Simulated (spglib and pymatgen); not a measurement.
Simulated powder pattern, Cu Kα, λ = 1.54184 Å (kinematic, ideal powder, no thermal factors, no anomalous dispersion; the 14 strongest lines at most, above 1 %, up to 2θ = 90°):

```csv
2θ (°),I/Imax (%)
20.63,19
26.08,40
26.14,73
26.38,32
32.05,24
32.20,100
35.96,44
41.98,19
42.10,36
45.14,15
46.41,18
48.00,18
51.77,15
51.87,16
```

Pick the candidate that matches the pattern.
A. BaNd2FeS5, I4/mcm (No. 140), a = b = 7.8979 Å, c = 13.5149 Å, α = β = γ = 90.00°
B. BaLa2FeS5, I4/mcm (No. 140), a = b = 8.0121 Å, c = 13.5121 Å, α = β = γ = 90.00°
C. Nd3AlFeS7, P6₃ (No. 173), a = b = 9.8154 Å, c = 6.2441 Å, α = β = 90.00°, γ = 120.00°
D. BaCe2FeS5, I4/mcm (No. 140), a = b = 7.8089 Å, c = 13.4115 Å, α = β = γ = 90.00°

A, BaNd2FeS5, I4/mcm (No. 140), a = b = 7.8979 Å, c = 13.5149 Å, α = β = γ = 90.00°

Other candidates: BaLa2FeS5, DFT-relaxed, Materials Project mp-16531; BaCe2FeS5, DFT-relaxed, Materials Project mp-16532; Nd3AlFeS7, DFT-relaxed, Materials Project mp-1190721.

The structure is the DFT-relaxed one (GGA, GGA+U or r2SCAN) of Materials Project entry mp-16533. Analysis: spglib and pymatgen, 0.01 Å.
